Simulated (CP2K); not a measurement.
Band structure of LaAl₄ (P1, 5 atoms in the cell).

```yaml
crystal:
  lattice:
    - [6.38022, 0.00000, 0.00000]
    - [3.41570, 5.38890, 0.00000]
    - [-4.89036, -2.70826, 3.07521]
  atoms:
    - { symbol: La, position: [0.99227, 0.97942, 0.98423] }
    - { symbol: Al, position: [0.63250, 0.63134, 0.03080] }
    - { symbol: Al, position: [0.37631, 0.37408, 0.98174] }
    - { symbol: Al, position: [0.25960, 0.76496, 0.51731] }
    - { symbol: Al, position: [0.73932, 0.25021, 0.48592] }
```

Method of the run: PBEsol, GPW, DZVP-MOLOPT-SR-GTH basis, GTH-PBE potentials (GTH_POTENTIALS) (CP2K).

Settings: CUTOFF = 500 Ry; REL_CUTOFF = 50 Ry; SMEAR/METHOD = METHFESSEL_PAXTON; SIGMA = 0.272 eV; KPOINTS/SCHEME = MACDONALD 5 5 6 0 0 0.08333333333; XC_FUNCTIONAL = PBE:PBESOL; La/BASIS_SET = DZVP-MOLOPT-SR-GTH-q11; La/POTENTIAL = GTH-PBE-q11; Al/BASIS_SET = DZVP-MOLOPT-SR-GTH-q3; Al/POTENTIAL = GTH-PBE-q3; METHOD = GPW; EPS_DEFAULT = 1e-10; EXTRAPOLATION = USE_GUESS; NGRIDS = 5.

The starting cell comes from a database of computed structures (which also holds hypothetical and non-ambient phases and stackings), without a prior relaxation at this level. Its atoms were displaced at random from the sites of space group no. 71. Values carry the incompleteness of an atom-centred basis. The potentials were made for another functional than the one used.

Levels in eV from the Fermi level, bands 8 to 13:
```
point      8      9     10     11     12    13
-----  -----  -----  -----  -----  -----  ----
Γ      -2.64  -2.58  -1.58  -1.25   0.42  0.48
X      -2.55  -1.90  -1.89  -0.37  -0.19  0.51
L      -4.49  -3.59  -2.52  -2.17   0.37  1.23
T      -5.30  -3.56  -2.60  -2.05   0.57  1.17
W      -5.44  -3.23  -2.32  -2.29  -0.57  1.82
R      -3.89  -1.90  -1.23  -0.78  -0.45  0.37
X1     -2.55  -1.90  -1.89  -0.37  -0.19  0.51
Z      -2.30  -2.25  -1.24  -0.52   0.15  0.23
Y      -2.55  -1.93  -1.80  -0.33  -0.23  0.55
S      -3.96  -1.76  -1.19  -0.79  -0.53  0.46
```

Bands cross the Fermi level along this path, so the cell is metallic at this level.

Higher empty bands are left out: an atom-centred basis made for the valence describes them poorly.
